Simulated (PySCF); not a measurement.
Gas-phase reaction: GaH + 3 F ⇌ GaF3 + H

Computed with PySCF and rigid-rotor harmonic-oscillator thermochemistry at 1 bar. † marks an energy on the PBE0/def2-TZVP geometry and frequencies. MP2 and CCSD(T) freeze the core. Open shells (unrestricted): F (multiplicity 2, electronic degeneracy 6), H (multiplicity 2); the rest are closed-shell singlets. Spin-orbit splitting is ignored; it lowers the true energy and changes the entropy of F. Ga: all electrons, no relativistic terms. GaH: computed as isolated molecules; such fragments, hydroxides, amides, oligomers or adducts are transient or little studied in the gas. MP2 isn't extrapolated to the basis-set limit; its ΔH°(298 K) is -1178.1 kJ in def2-SVP and -1223.4 kJ in def2-TZVPP. CCSD(T) isn't extrapolated to the basis-set limit; its ΔH°(298 K) is -1060.3 kJ in def2-SVP and -1103.7 kJ in def2-TZVPP. The harmonic model lacks anharmonicity and excited electronic states, which grow with temperature; levels with a mode under 35 cm⁻¹ are left out.

ΔH° and ΔS° at 298 K: CCSD(T)/def2-SVP† -1060 kJ, -274 J/K; CCSD(T)/def2-TZVPP† -1104 kJ, -274 J/K; MP2/def2-SVP† -1178 kJ, -274 J/K; MP2/def2-TZVPP† -1223 kJ, -274 J/K; PBE/def2-TZVP† -1153 kJ, -274 J/K.

### Question
With the heat capacities included, give log10 K (1 bar) at 500, 600, 800, 1200, 1800 K from CCSD(T)/def2-SVP†, CCSD(T)/def2-TZVPP†, MP2/def2-SVP†, MP2/def2-TZVPP†, PBE/def2-TZVP†.

### Answer
| T (K) | CCSD(T)/def2-SVP† | CCSD(T)/def2-TZVPP† | MP2/def2-SVP† | MP2/def2-TZVPP† | PBE/def2-TZVP† |
|---|---|---|---|---|---|
| 500 | 96.5 | 101.0 | 108.8 | 113.5 | 106.2 |
| 600 | 78.0 | 81.8 | 88.2 | 92.2 | 86.1 |
| 800 | 54.9 | 57.8 | 62.6 | 65.6 | 61.0 |
| 1200 | 31.9 | 33.8 | 37.0 | 39.0 | 35.9 |
| 1800 | 16.6 | 17.8 | 20.0 | 21.3 | 19.3 |
